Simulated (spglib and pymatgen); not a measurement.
## Ba$_{6}$Mn$_{2}$Zn(ClF$_{2}$)$_{6}$: a form to analyse

Space group P-3 (No. 147); a = b = 10.243 Å, c = 5.931 Å, α = β = 90.00°, γ = 120.00°

```tsv
atom	site	symmetry	x	y	z
Ba	6g	1	0.3110	0.4027	0.2501
Mn	2d	3..	0.6667	0.3333	0.2492
Zn	1a	-3..	0.0000	0.0000	0.0000
Cl	6g	1	0.2223	0.0491	0.2350
F	6g	1	0.6412	0.1607	0.0133
F	6g	1	0.1606	0.5182	0.5135
```

### Question
Which reflections appear in the electron diffraction pattern down [010]?

### Answer
one of each Friedel pair, out to 0.48 1/Å (kinematic intensities, thin crystal, no double diffraction; above 0.5 % of the strongest):

| hkl | g (1/Å) | d (Å) | I (%) |
|---|---|---|---|
| 100 | 0.113 | 8.871 | 0.8 |
| 001 | 0.169 | 5.931 | 2.0 |
| 1 0 -1 | 0.203 | 4.930 | 7.0 |
| 201 | 0.282 | 3.552 | 11 |
| 2 0 -1 | 0.282 | 3.552 | 22 |
| 002 | 0.337 | 2.965 | 100 |
| 300 | 0.338 | 2.957 | 8.6 |
| 301 | 0.378 | 2.646 | 12 |
| 3 0 -1 | 0.378 | 2.646 | 5.3 |
| 202 | 0.406 | 2.465 | 6.2 |
| 2 0 -2 | 0.406 | 2.465 | 4.3 |
| 400 | 0.451 | 2.218 | 9.3 |
| 302 | 0.478 | 2.094 | 6.7 |
| 3 0 -2 | 0.478 | 2.094 | 9.8 |
| 401 | 0.481 | 2.077 | 8.7 |
| 4 0 -1 | 0.481 | 2.077 | 17 |

The structure is the DFT-relaxed one (GGA, GGA+U or r2SCAN) of Materials Project entry mp-1228107. (spglib and pymatgen; tolerance 0.01 Å.)
